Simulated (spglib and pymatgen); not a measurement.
Space group P6₃22 (No. 182); a = b = 5.8195 Å, c = 11.9753 Å, α = β = 90.00°, γ = 120.00°

| atom | site | symmetry | x | y | z |
|---|---|---|---|---|---|
| Nb | 2a | 32. | 0.0000 | 0.0000 | 0.0000 |
| Nb | 4f | 3.. | 0.6667 | 0.3333 | 0.0030 |
| Ni | 2c | 3.2 | 0.3333 | 0.6667 | 0.2500 |
| S | 12i | 1 | 0.0017 | 0.3339 | 0.1308 |

Question: How many optical modes are there at Γ, of which symmetry, and which show in IR and Raman spectra?

Answer: Point group 622, 20 atoms in the primitive cell, 60 modes. Γ = 4A1 + 6A2 + 5B1 + 5B2 + 10E1 + 10E2. Acoustic: A2 + E1. IR active: 5A2 + 9E1. Raman active: 4A1 + 9E1 + 10E2. Silent: 5B1 + 5B2. (Labels as in phonopy's character tables, standard setting.)…

Structure: Materials Project mp-1173526, relaxed with DFT. Analysis: spglib and pymatgen, 0.01 Å.
